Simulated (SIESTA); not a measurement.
SIESTA 5.4.2, DFT, PBE, numerical atomic orbitals DZP, PseudoDojo PBE standard norm-conserving (rewritten from UPF to PSML): SiS2, long cell, atoms displaced (from the phase in space group 14, mp-1095294) (Si12S24), 36 atoms. Basis and mesh were picked for this test and aren't claimed converged.

```yaml
cell: 6.42, 7.95, 17.64 Å; 90, 104.1, 90°
distance_to_the_nearest_atom: 2.04 to 2.18 Å
task: scf
k mesh: 4×2×1
PAO.BasisSize: DZP
PAO.EnergyShift: 0.01 Ry
MeshCutoff: 300 Ry
ElectronicTemperature: 300 K
MaxSCFIterations: 200
SCF.DM.Tolerance: 0.0001
Diag.ParallelOverK: true
SolutionMethod: diagon (default)
Diag.Algorithm: Divide-and-Conquer (default)
SCF.H.Tolerance: 0.001 eV (default)
SCF.Mixer.Variant: stable (default)
k-points: 6
basis_orbitals: 468
electrons: 192
real_space_mesh: 72×90×180
```

Settings of this run: SCF.Mixer.Method = Pulay, SCF.Mixer.Weight = 0.01, SCF.Mixer.History = 6, SCF.Mixer.Restart = 0, SCF.Mix = Hamiltonian; 2 ranks.

| iteration | FreeEng (eV) | dDmax | dHmax (eV) |
|---|---|---|---|
| 1 | -8575.554018 | 1.689247 | 2.415501 |
| 2 | -8575.682291 | 0.001595 | 2.341435 |
| 3 | -8577.812168 | 0.044190 | 0.674891 |
| 4 | -8577.810745 | 0.004110 | 0.755255 |
| 5 | -8578.053233 | 0.023042 | 0.520342 |
| 6 | -8578.089793 | 0.013317 | 0.332648 |
| 7 | -8578.096852 | 0.003899 | 0.239091 |
| 8 | -8578.105645 | 0.005506 | 0.036940 |
| 9 | -8578.105877 | 0.000630 | 0.022082 |
| 10 | -8578.106179 | 0.001043 | 0.005920 |
| 11 | -8578.106180 | 0.000050 | 0.005075 |
| 12 | -8578.106183 | 0.000086 | 0.005138 |
| 13 | -8578.106189 | 0.000082 | 0.004481 |
| 14 | -8578.106191 | 0.000036 | 0.004174 |
| 15 | -8578.106217 | 0.000174 | 0.002418 |
| 16 | -8578.106217 | 0.000011 | 0.002189 |
| 17 | -8578.106217 | 0.000034 | 0.001542 |
| 18 | -8578.106218 | 0.000008 | 0.001648 |
| 19 | -8578.106220 | 0.000063 | 0.001775 |
| 20 | -8578.106222 | 0.000029 | 0.001573 |
| 21 | -8578.106223 | 0.000046 | 0.001307 |
| 22 | -8578.106225 | 0.000054 | 0.001364 |
| 23 | -8578.106226 | 0.000029 | 0.001420 |
| 24 | -8578.106226 | 0.000006 | 0.001403 |
| 25 | -8578.106228 | 0.000048 | 0.001148 |
| 26 | -8578.106228 | 0.000010 | 0.001104 |
| 27 | -8578.106229 | 0.000056 | 0.000994 |

It converged after 27 SCF iterations.

Problem. The cycle is slow. Which setting should be changed?

Solution. This is not unique; one that fits is SCF.Mixer.Weight = 0.5 (9 SCF iterations) or SCF.Mixer.Weight = 0.35 (9 SCF iterations) or SCF.Mixer.Weight = 0.8 (10 SCF iterations) or SCF.Mixer.Weight = 0.25 (11 SCF iterations) or SCF.Mixer.Weight = 0.15 (12 SCF iterations), all else kept. The other changes of this size gave: SCF.Mixer.Weight = 0.05 (14). The first change moves the result by: energy equal as printed, forces (largest component) 0.73 meV/Å, pressure under 0.001 GPa. Counts are of single runs.
